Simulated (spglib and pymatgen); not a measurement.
Space group Cmcm (No. 63); a = 3.658 Å, b = 17.022 Å, c = 3.877 Å, α = β = γ = 90.00°

```tsv
atom	site	symmetry	x	y	z
Mn	4c	m2m	0.0000	0.5598	0.2500
Mn	4c	m2m	0.0000	0.0546	0.7500
Mn	4c	m2m	0.0000	0.1894	0.2500
As	4c	m2m	0.0000	0.3384	0.2500
```

Task: List the strongest reflections for neutron radiation (λ = 1.5401 Å).

Result: Simulated powder pattern, neutron, λ = 1.5401 Å (kinematic, ideal powder, no thermal factors, coherent scattering alone; the 30 strongest lines at most, above 1 %, up to 2θ = 90°):

| 2θ (°) | d (Å) | I/Imax (%) | hkl |
|---|---|---|---|
| 10.38 | 8.511 | 100 | (020) |
| 20.85 | 4.255 | 20 | (040) |
| 24.87 | 3.576 | 25 | (110) |
| 25.22 | 3.528 | 77 | (021) |
| 29.01 | 3.075 | 73 | (130) |
| 31.17 | 2.866 | 55 | (041) |
| 31.50 | 2.837 | 22 | (060) |
| 34.07 | 2.629 | 26 | (111) |
| 36.00 | 2.492 | 22 | (150) |
| 37.29 | 2.409 | 76 | (131) |
| 42.44 | 2.128 | 16 | (080) |
| 50.81 | 1.795 | 20 | (171) |
| 54.56 | 1.680 | 14 | (190) |
| 56.02 | 1.640 | 46 | (132) |
| 56.62 | 1.624 | 36 | (221) |
| 57.52 | 1.600 | 16 | (062) |
| 59.22 | 1.559 | 14 | (0 10 1) |
| 59.93 | 1.542 | 35 | (241) |
| 60.12 | 1.537 | 15 | (260) |
| 60.44 | 1.530 | 18 | (152) |
| 65.02 | 1.433 | 16 | (082) |
| 67.45 | 1.387 | 16 | (280) |
| 70.29 | 1.338 | 66 | (1 11 1) |
| 74.68 | 1.270 | 18 | (192) |
| 79.49 | 1.204 | 20 | (262) |
| 80.47 | 1.192 | 14 | (330) |
| 80.54 | 1.191 | 23 | (133) |
| 80.95 | 1.186 | 18 | (2 10 1) |
| 85.03 | 1.139 | 22 | (331) |
| 86.11 | 1.128 | 23 | (282) |

The structure is the DFT-relaxed one (GGA, GGA+U or r2SCAN) of Materials Project entry mp-2668. Worked out with spglib and pymatgen to 0.01 Å.
